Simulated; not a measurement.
Input and output of a self-consistent single point for TiAl (P-6m2, 2 atoms in the cell) (unnamed code).

Method: PBEsol, default PAW files made with PBE (plane waves; the unnamed code).

The change in words: parallel starting moments (1.5 0 μB); magnetization.spin_polarized: default → true. Reference geometry:
```xyz
2
Lattice="2.8673 0.0000 0.0000 -1.4336 2.4831 0.0000 0.0000 0.0000 4.6781" Properties=species:S:1:pos:R:3 pbc="T T T"
Ti     0.0000     0.0000     0.0000
Al     0.0000     1.6554     2.3390
```

Reference input (self-consistent single point, DFT, PBEsol, plane waves, default PAW files made with PBE): basis.ecutwfc = 420 eV; kpoints.mp_grid.grid = 11 11 6; hamiltonian.xc = pbesol; hamiltonian.pseudopotentials = {kind: paw} (the program's default PAW files); scf.occupations.method = cold; scf.occupations.width = 0.1 eV. This run's input differs from it in these lines:

Input for the unnamed code:
```diff
@@ -6,3 +6,3 @@
   atoms:
-    - { symbol: Ti, position_ang: [0.000000, 0.000000, 0.000000] }
+    - { symbol: Ti, position_ang: [0.000000, 0.000000, 0.000000], spin: 1.5 }
     - { symbol: Al, position_ang: [-0.000001, 1.655414, 2.339040] }
@@ -15,2 +15,4 @@
   pseudopotentials: { kind: paw }
+magnetization:
+  spin_polarized: true
 scf:
```

Output (repeated stretches shortened):

```
SCF iter   1: F=—  HF=-2999.584200 eV  |F-HF|=—  |Δ(HF+E_count)|=         —  Δρ=6.94e-2 (↑6.94e-2 ↓3.62e-2)  dr2=8.87e-1  dr2_m=7.55e-1  M=0.351 μB ∫|m|=0.357 μB  β_m=0.30  ethr=3.10e-3  ⟨swp⟩=5.0  Hψ=8062  notcnv=0
Mixer restart at iter 1: flushing history
all-band conjugate gradients solve this SCF's bands
preconditioner: auto → none
   [... lines left out ...]
SCF iter  17: F=—  HF=-2998.935010 eV  |F-HF|=—  |Δ(HF+E_count)|=   1.19e-8  S|Δr|=    0.00e0  Δρ=1.19e-6 (↑1.19e-6 ↓1.06e-6)  dr2=5.71e-11  dr2_m=3.85e-10  M=0.298 μB ∫|m|=0.299 μB  β_m=0.89  ethr=1.91e-12  ⟨swp⟩=3.0  Hψ=3578  notcnv=0
SCF iter  18: F=-2998.935010 eV  HF=-2998.935010 eV  |F-HF|=2.27e-11  |Δ(HF+E_count)|=   1.25e-9  S|Δr|=    0.00e0  Δρ=3.46e-7 (↑1.98e-7 ↓3.46e-7)  dr2=4.42e-11  dr2_m=2.00e-11  M=0.298 μB ∫|m|=0.299 μB  ethr=1.00e-12  ⟨swp⟩=2.6  Hψ=3243  notcnv=0
SCF 1 converged in 18 iterations: F = -2998.935010 eV  dr2 = 4.42e-11
Stability not checked (fill_not_monotonic)
Magnetization: 0.2984 μB (7.6492 up, 7.3508 down)
Absolute magnetization: 0.2992 μB (∫|ρ↑−ρ↓|, with the PAW one-centre terms)
Spin contamination: 0.0018 ħ² per cell (⟨S²⟩ above its minimum at these occupations)
Per-site moments (μB) at R_I (Å): [(0.18554957730050503, 1.1820483447558703), (0.017365672884808912, 1.1820483447558703)]
Free energy (F): -2998.935010 eV
Internal energy: -2998.936573 eV  (E = F + TS)
E sigma→0 (E₀):  -2998.935531 eV
Entropy (-TS):   0.001563 eV (0.781 meV/atom)
Fermi energy:    10.340379 eV
   [... lines left out ...]
  atom   2  Al    -0.00000000     0.00000000     0.00000000
--- Stress (GPa, compression-positive) ---
       -2.154372       0.000000      -0.000000
        0.000000      -2.154372      -0.000000
       -0.000000      -0.000000      -4.115730
  P = ⅓ Tr σ = -2.8082 GPa (-28.082 kbar)
  The stress holds the Pulay correction. Without it, at fixed plane waves, as pw.x and ABINIT print it: P = -2.8433 GPa
```

The run converged in 18 iterations. Against the reference run the free energy stays essentially unchanged (within 1 meV/atom), the pressure goes from -2.92 to -2.81 GPa and a net moment of 0.15 μB/atom forms.

The starting cell comes from a database of computed structures (which also holds hypothetical and non-ambient phases and stackings), without a prior relaxation at this level. The moments shrank to a small part of their start, a low-spin state that need not be the lowest. The unnamed code's pressure includes its estimate of the finite-basis (Pulay) stress.
